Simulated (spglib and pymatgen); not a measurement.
Sc3Si3Rh in Pnma

Space group Pnma (No. 62); a = 11.691 Å, b = 4.023 Å, c = 10.204 Å, α = β = γ = 90.00°

| atom | site | symmetry | x | y | z |
|---|---|---|---|---|---|
| Sc | 4c | .m. | 0.0203 | 0.2500 | 0.1226 |
| Sc | 4c | .m. | 0.1017 | 0.2500 | 0.4204 |
| Sc | 4c | .m. | 0.2995 | 0.2500 | 0.1586 |
| Si | 4c | .m. | 0.1771 | 0.7500 | 0.0141 |
| Si | 4c | .m. | 0.1580 | 0.7500 | 0.2496 |
| Si | 4c | .m. | 0.0446 | 0.2500 | 0.6949 |
| Rh | 4c | .m. | 0.1786 | 0.2500 | 0.8891 |

**Question.** How many optical modes are there at Γ, of which symmetry, and which show in IR and Raman spectra?

**Answer.** Point group mmm, 28 atoms in the primitive cell, 84 modes. Γ = 14Ag + 7B1g + 14B2g + 7B3g + 7Au + 14B1u + 7B2u + 14B3u. Acoustic: B1u + B2u + B3u. IR active: 13B1u + 6B2u + 13B3u. Raman active: 14Ag + 7B1g + 14B2g + 7B3g. Silent: 7Au. (Labels as in phonopy's character tables, standard setting.)

Structure: Materials Project mp-1193822, relaxed with DFT. Analysis: spglib and pymatgen, 0.01 Å.
